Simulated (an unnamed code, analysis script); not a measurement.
# CrCuO2: spin spirals and exchange

Does a spiral lie below the collinear start of CrCuO2, and how stiff are the moments?

Calculated with the unnamed code; LDA, PAW set soft_2 (files made for PBE).

### 1. Set-up

The structure is trigonal, space group R-3m (No. 166). Conventional cell: a = 2.973 Å, b = 2.973 Å, c = 17.100 Å, α = 90.00°, β = 90.00°, γ = 120.00°. Cr has 6 O at 1.99 Å nearest. Nearest to Cu lie 2 O at 1.85 Å. O has 1 Cu at 1.85 Å and 3 Cr at 1.99 Å nearest. Farther neighbours and most contacts between anions are not listed.

The cell of this run holds 4 atoms, 2 of them with a starting moment; values «a cell» refer to the cell of the run in question.

### 2. Starting state

First a free collinear run, to see which state the typed moments lead to.

The input, input.yaml:

```yaml
crystal:
  lattice:
    - [1.4867, 0.8583466452, 5.7]
    - [-1.4867, 0.8583466452, 5.7]
    - [0.0, -1.7166932904, 5.7]
  atoms:
    - { symbol: Cr, position: [0.5, 0.5, 0.5], spin: 3.0 }
    - { symbol: Cu, position: [0.0, 0.0, 0.0], spin: 1.0 }
    - { symbol: O, position: [0.10792, 0.10792, 0.10792] }
    - { symbol: O, position: [0.89208, 0.89208, 0.89208] }
magnetization:
  spin_polarized: true
kpoints:
  mp_grid: { grid: [6, 6, 6] }
hamiltonian:
  xc: lda
scf:
  occupations: { method: fermi_dirac, width: 0.02 }
  max_iter: 120
  convergence: { dr2_threshold: 1.0e-08 }
```

Launch:

```bash
dft run input.yaml --threads 2 --pin off --max-ram 5120MiB --backend cpu --events-out ev --progress --plain --runs-dir out
```

Numbers of over 12 decimals in the logs are rounded to 6 here.

What it wrote:

```text
basis.fft_grid_basis auto: the FFT boxes are laid along the combinations [[1, 0, -1], [0, 1, -1], [0, 0, 1]] of the cell's own vectors, 2.973, 2.973 and 5.953 Å long. The dense box has 20×20×40 points. Along the cell's own vectors, as sized, it would have 40×40×40, 4.00 times as many. Of the 12 symmetry operations that the crystal satisfies within crystal.symmetry.tolerance (time reversal apart; of a slab, those that [...]
Engine: dft, aarch64-unknown-linux-gnu
Pseudopotentials: kind: paw
Pseudopotential: Cr, paw, valence charge 14, recommended cutoff 420 eV (normal), Cr.paw
Pseudopotential: Cu, paw, valence charge 19, recommended cutoff 420 eV (normal), Cu.paw
Pseudopotential: O, paw, valence charge 6, recommended cutoff 420 eV (normal), O.paw
Functional definition: SPW92
  exchange = slater_x
  correlation = pw_c
Crystal: 4 atoms, lattice volume = 43.643 Å³
Basis set: ecut = 420 eV, 817 PW (Γ), FFT grids on a1−a3, a2−a3, a3
Bands: 30, of which v1, the nominal top of the filled ones, is band 23 counted from 1 (22 counted from 0)
Symmetry: 12 space group operations
Space group: R-3m (ITA 166), of the structure as read, at distance tolerance 3.5e-5 Å
Magnetic group: BNS 166.97 (UNI 1327), of the structure as read, at distance tolerance 3.5e-5 Å
k-points: 32 of 216
Non-local potential: Cr, projectors of the file, l = 0: 3, l = 1: 2, l = 2: 3, l = 3: 1
Non-local potential: Cu, projectors of the file, l = 0: 3, l = 1: 2, l = 2: 3, l = 3: 1
Non-local potential: O, projectors of the file, l = 0: 2, l = 1: 2, l = 2: 1
PAW form: soft (Blöchl's): semilocal exchange-correlation on the pseudo side does not see the compensation charge
PAW frozen core: Cr, regenerated for the run's functional, and the local potential with it (the file was generated under x = pbe(κ = 0.804, μ = 0.219515), c = pbe(β = 0.066725))
PAW frozen core: Cu, regenerated for the run's functional, and the local potential with it (the file was generated under x = pbe(κ = 0.804, μ = 0.219515), c = pbe(β = 0.066725))
PAW frozen core: O, regenerated for the run's functional, and the local potential with it (the file was generated under x = pbe(κ = 0.804, μ = 0.219515), c = pbe(β = 0.066725))
PAW one-centre angular grid: Cr, 590 points (default); XC on 64 Gauss nodes
PAW one-centre angular grid: Cu, 590 points (default); XC on 64 Gauss nodes
PAW one-centre angular grid: O, 110 points (default); XC on 64 Gauss nodes
Initial density: superposition of atomic densities (chi_scale 0.1, normalization cell, long waves kept (reshape's long-wave potential 0.32 eV rms))
Starting moments: Σ|m| = 4 μB on 2 of 4 sites
Initial wavefunctions: pseudopotential atomic-orbital guess
Functional: x = slater, c = lda
iter 1 solved again at ethr=2.54e-3 eV; its pass at ethr=3.10e-3 eV (dr2=1.14e0 eV) is discarded
SCF iter   1: F=—  HF=-10989.956646 eV  |F-HF|=—  |Δ(HF+E_count)|=         —  Δρ=4.34e-2 (↑4.34e-2 ↓4.18e-2)  dr2=1.15e0  dr2_m=3.62e-1  M=3.000 μB ∫|m|=3.141 μB  β_m=0.30  ethr=2.54e-3  ⟨swp⟩=1.0  Hψ=8999  notcnv=0
Mixer restart at iter 1: flushing history
preconditioner: auto → none  [insulator: Δε(μ)=0.564 eV  Ē_g=11.238 eV  σ=0.020 eV  W_gap=1.00  n_scr=16 (ndim 8)  ℏωp=30.3 eV  f_vac=0.000  D(μ)=0.00/eV (n_scr^D=0)  ε∞_Penn≈8.3]
SCF iter   2: F=—  HF=-10989.746719 eV  |F-HF|=—  |Δ(HF+E_count)|=   2.10e-1  Δρ=4.30e-2 (↑4.30e-2 ↓3.00e-2)  dr2=5.42e-1  dr2_m=2.54e-1  M=3.000 μB ∫|m|=3.152 μB  β_m=0.35  ethr=2.54e-3  ⟨swp⟩=2.8  Hψ=3039  notcnv=0  defer=7
SCF iter   3: F=—  HF=-10989.710862 eV  |F-HF|=—  |Δ(HF+E_count)|=   3.59e-2  Δρ=2.35e-2 (↑2.35e-2 ↓2.17e-2)  dr2=2.70e-1  dr2_m=1.11e-1  M=3.000 μB ∫|m|=3.116 μB  β_m=0.40  ethr=1.20e-3  ⟨swp⟩=2.0  Hψ=3248  notcnv=0  defer=121
SCF iter   4: F=—  HF=-10989.678039 eV  |F-HF|=—  |Δ(HF+E_count)|=   3.28e-2  Δρ=1.27e-2 (↑7.98e-3 ↓1.27e-2)  dr2=8.58e-2  dr2_m=8.90e-3  M=3.000 μB ∫|m|=3.076 μB  β_m=0.37  ethr=6.00e-4  ⟨swp⟩=2.1  Hψ=3299  notcnv=0  defer=119
SCF iter   5: F=—  HF=-10989.669964 eV  |F-HF|=—  |Δ(HF+E_count)|=   8.08e-3  Δρ=3.43e-3 (↑2.89e-3 ↓3.43e-3)  dr2=2.41e-3  dr2_m=3.27e-3  M=3.000 μB ∫|m|=3.062 μB  β_m=0.50  ethr=1.91e-4  ⟨swp⟩=2.0  Hψ=3081  notcnv=0  defer=119
SCF iter   6: F=—  HF=-10989.670005 eV  |F-HF|=—  |Δ(HF+E_count)|=   4.08e-5  Δρ=2.51e-3 (↑1.97e-3 ↓2.51e-3)  dr2=4.16e-3  dr2_m=8.23e-4  M=3.000 μB ∫|m|=3.052 μB  β_m=0.47  ethr=5.35e-6  ⟨swp⟩=2.0  Hψ=3399  notcnv=0  defer=119
SCF iter   7: F=—  HF=-10989.669449 eV  |F-HF|=—  |Δ(HF+E_count)|=   5.56e-4  Δρ=6.43e-4 (↑6.43e-4 ↓6.14e-4)  dr2=2.59e-5  dr2_m=1.48e-4  M=3.000 μB ∫|m|=3.049 μB  β_m=0.65  ethr=5.35e-6  ⟨swp⟩=2.0  Hψ=3106  notcnv=0  defer=119
SCF iter   8: F=—  HF=-10989.669506 eV  |F-HF|=—  |Δ(HF+E_count)|=   5.77e-5  Δρ=3.16e-4 (↑3.16e-4 ↓1.71e-4)  dr2=4.95e-5  dr2_m=8.45e-6  M=3.000 μB ∫|m|=3.048 μB  β_m=0.69  ethr=5.76e-8  ⟨swp⟩=2.0  Hψ=3376  notcnv=0  defer=119
SCF iter   9: F=—  HF=-10989.669498 eV  |F-HF|=—  |Δ(HF+E_count)|=   7.89e-6  Δρ=4.10e-5 (↑4.10e-5 ↓2.41e-5)  dr2=6.05e-7  dr2_m=3.85e-7  M=3.000 μB ∫|m|=3.048 μB  β_m=0.78  ethr=5.76e-8  ⟨swp⟩=2.4  Hψ=2758  notcnv=0  defer=119
SCF iter  10: F=—  HF=-10989.669498 eV  |F-HF|=—  |Δ(HF+E_count)|=   1.13e-7  Δρ=1.33e-5 (↑1.33e-5 ↓1.12e-5)  dr2=1.37e-7  dr2_m=2.33e-8  M=3.000 μB ∫|m|=3.048 μB  β_m=0.76  ethr=1.34e-9  ⟨swp⟩=2.0  Hψ=2638  notcnv=0  defer=119
SCF iter  11: F=—  HF=-10989.669498 eV  |F-HF|=—  |Δ(HF+E_count)|=   2.88e-8  Δρ=5.17e-6 (↑5.17e-6 ↓1.90e-6)  dr2=3.35e-8  dr2_m=2.81e-9  M=3.000 μB ∫|m|=3.048 μB  β_m=0.68  ethr=3.05e-10  ⟨swp⟩=2.0  Hψ=2714  notcnv=0  defer=119
SCF iter  12: F=-10989.669498 eV  HF=-10989.669498 eV  |F-HF|=1.73e-9  |Δ(HF+E_count)|=   8.76e-9  Δρ=9.39e-7 (↑9.39e-7 ↓7.98e-7)  dr2=1.84e-9  dr2_m=5.39e-11  M=3.000 μB ∫|m|=3.048 μB  ethr=2.22e-11  ⟨swp⟩=1.5  Hψ=4772  notcnv=0
SCF 1 converged in 12 iterations: F = -10989.669498 eV  dr2 = 1.84e-9
  greatest PAW one-centre occupation: 1.000 electrons in one spin orbital (limit 2), on the Cr atom at site 0 (counted from 0), in its partial waves of l = 0
SCF converged after 12 iterations
Magnetization: 3.0000 μB (24.0000 up, 21.0000 down)
Absolute magnetization: 3.0533 μB (∫|ρ↑−ρ↓|, with the PAW one-centre terms)
Spin contamination: 0.0248 ħ² per cell (⟨S²⟩ above its minimum at these occupations)
Per-site moments (μB) at R_I (Å): [(2.386329, 0.820470), (0.012632, 0.761241), (0.00649037, 0.761241), (0.00649037, 0.761241)]
Free energy (F): -10989.669498 eV
Harris-Foulkes:  -10989.669498 eV  (|F-HF|=1.73e-9)
Internal energy: -10989.669498 eV  (E = F + TS)
E sigma→0 (E₀):  -10989.669498 eV
Fermi energy:    11.988282 eV
--- Per-component energies (eV) ---
  E_band       = -680.268676
  E_kinetic    = 987.587772
  E_local      = -6904.693024  (includes V_loc(G=0)·N_el)
  E_nonlocal   = 583.502841
  E_hartree    = 2949.199548
  E_xc         = -369.157841
  E_vxc        = -475.221901  (∫ρ·V_xc dr)
  E_paw        = -3031.712480  (= ΣΔE_a)
  E_vpaw       = -769.847718  (= ΣTr[D̂ρ^β])
  E_aug_tail   = 0.005539  (compensation charges beyond the density's cutoff)
  E_ewald      = -5205.410481
  E_core_change = 1.008628  (= ΣΔE_core)
  E_smearing   = -0.000000  (= −TS)
  E_closure    = -0.000000  (closes the sum)
  Σ components = -10989.669498   (vs F -10989.669498, Δ=0.00e0)
```

Elapsed: 2.8 s, on 2 threads of Arm Neoverse V2, shared host; peak memory 0.36 GiB; 5.2 s of CPU time.

Reading the cycles: dr2 is the Hartree energy of the density residual (eV), the measure of convergence; HF is the Harris–Foulkes estimate of the energy, which meets the free energy F at convergence.

Spin moment in the atom's sphere by atom:

| atom | spin moment in the atom's sphere (μB) |
| --- | --- |
| Cr1 | 2.39 |
| Cu2 | 0.01 |
| O3 | 0.01 |
| O4 | 0.01 |

Tables count atoms from 1; parts of the log count from 0.

The run ends ferromagnetic, with a net moment of 3 μB a cell. With one Cr atom carrying the moment, parallel order of its images is forced by the cell, not found.

Each spiral starts from these moments, tilted 30° from the rotation axis z (a cone), with their directions locked in the turning frame; energies are taken at the locked directions, corrected for the field of the lock. Spin–orbit coupling is switched off, so the energy does not depend on how the axis lies in the crystal. The folder named start holds the saved collinear state, from which each run begins.

The runs on spinors take the mesh 8×8×8.

### 3. q = (0, 0, 0)

The reference is the same input at q = 0, so that basis and exchange-correlation form match those at other q. Every q is chosen so that q/2 is a mesh vector: every spiral then samples the k-points of q = 0, and much mesh noise cancels.

The input, input.yaml:

```yaml
crystal:
  lattice:
    - [1.4867, 0.8583466452, 5.7]
    - [-1.4867, 0.8583466452, 5.7]
    - [0.0, -1.7166932904, 5.7]
  atoms:
    - { symbol: Cr, position: [0.5, 0.5, 0.5], spin: 2.39, spin_axis: [0.5, 0.0, 0.866025] }
    - { symbol: Cu, position: [0.0, 0.0, 0.0] }
    - { symbol: O, position: [0.10792, 0.10792, 0.10792] }
    - { symbol: O, position: [0.89208, 0.89208, 0.89208] }
kpoints:
  mp_grid: { grid: [8, 8, 8] }
hamiltonian:
  xc: lda
scf:
  occupations: { method: fermi_dirac, width: 0.02 }
  max_iter: 120
  convergence: { dr2_threshold: 1.0e-08 }
basis:
  ecutwfc: 420.0
magnetization:
  noncollinear: true
  spin_spiral: { q: [0.0, 0.0, 0.0] }
  spin_locking: { lock_directions: true }
checkpoint:
  read: start
```

Launch:

```bash
dft run input.yaml --threads 1 --pin off --max-ram 2560MiB --backend cpu --events-out ev --progress --plain --runs-dir out
```

What it wrote:

```text
Warning: magnetization.spin_spiral: disabling space-group detection — beside a Hubbard shell, its report or a lock it is not worked out which of the operations that keep the spiral keep those too, and one that does not would average them into another order's, and files of the run's orbitals state none, so no spatial operation reduces the k-mesh or symmetrises the density; of a planar spiral with no Hubbard correction or report and no files of its own orbitals, on a mesh that holds points beside their negatives, k and −k, whose spinors are each other's conjugates with the components exchanged, are solved as one point, and the moment along z is held at nought; [rest of the remark cut]
Warning: checkpoint.read: spin treatment differs: saved collinear, current noncollinear; the saved charge density seeds this run and the saved magnetisation is carried along the axis that this deck's starting moments share; the saved density holds an absolute magnetisation of 3.0e0 μB; saved orbitals and DFT+U occupations are not carried; the saved PAW projector densities are carried along that axis
Warning: checkpoint.read: magnetization.spin_spiral differs: saved none, current q = [0, 0, 0]; the saved state is no spin spiral's: the SCF starts from none of its orbitals and from its density, each atom's moment turned about z as a whole to its place on this deck's spiral. A spiral's own state at q: [0, 0, 0] serves better
[...]
Crystal: 4 atoms, lattice volume = 43.643 Å³
Basis set: ecut = 420 eV, 817 PW (Γ), FFT grids on a1−a3, a2−a3, a3
Bands: 54, of which v1, the nominal top of the filled ones, is band 45 counted from 1 (44 counted from 0)
Symmetry: 1 space group operations
k-points: 512
Spin spiral: q = (0, 0, 0) of the reciprocal vectors; moments are told in the frame that turns with it, a site's in that at the site
[...]
Starting moments: Σ|m| = 2.39 μB on 1 of 4 sites; this step starts from the density that it was given
[...]
SCF iter   5: F=-10989.669807 eV  HF=-10989.669807 eV  |F-HF|=1.14e-9  |Δ(HF+E_count)|=   2.87e-9  Δρ=2.87e-6  dr2=1.92e-9  dr2_m=1.10e-9  ethr=2.22e-11  |M|=3.00e0 ∫|m|=3.05e0 μB  |m|>n=0.0e0 m-floor=0.0e0 τ_xc=3.1e-17  ⟨swp⟩=1.4  Hψ=64682  notcnv=0
SCF 1 converged in 5 iterations: F = -10989.669807 eV  dr2 = 1.92e-9
[...]
SCF converged after 5 iterations
Stability not checked: this state was not tested for a lower state beside it, because a magnetisation constraint still acts at the end of the SCF (magnetization_constraint; see scf.lower_state_search)
Magnetization: |M| = 3.0000 μB,  M = (+1.5000, -0.0000, +2.5981) μB
Absolute magnetization: 3.0532 μB (∫|m|, with the PAW one-centre terms)
  site 0: m = (+1.1932, -0.0000, +2.0666) μB, |m| = 2.3863 μB  (R = 0.82 Å)
  site 1: m = (+0.0063, -0.0000, +0.0109) μB, |m| = 0.0126 μB  (R = 0.76 Å)
  site 2: m = (+0.0033, +0.0000, +0.0057) μB, |m| = 0.0065 μB  (R = 0.76 Å)
  site 3: m = (+0.0033, -0.0000, +0.0057) μB, |m| = 0.0065 μB  (R = 0.76 Å)
--- Magnetisation constraints (ε_frz = 1.0e-4 eV) ---
  site  kind           target                            achieved (μB)             |Δ|max (μB)  g (eV/μB)                     λ_eff  esc  ok   flags
  0     per_site_axis  ê (+0.500, +0.000, +0.866) ≥0.00  (+1.193, -0.000, +2.067)  2.31e-9      (-4.6e-9, -5.4e-10, +2.7e-9)  1.000  0    yes
Free energy (F): -10989.669807 eV
[...]
Internal energy: -10989.669807 eV  (E = F + TS)
E sigma→0 (E₀):  -10989.669807 eV
Fermi energy:    11.994464 eV
[...]
```

Elapsed: 4 min, on 1 thread; peak memory 1.8 GiB.

The largest moment is 2.39 μB, against 2.39 μB in the collinear run.

[end of part 1 of 2]

[Logs and program files are shortened in this print: banners, set-up blocks, solver, clock and traceback lines can be left out without a mark of their own.]

[Logs are printed without paths, hosts, clocks, repeated set-up lines and the standing remarks that a program may print on its own settings, such as how far it seeks lower states.]

[Hosts, paths, dates, database ids (printed as entryN), source tags and the programs' standing remarks are cut or masked in the printed files.]
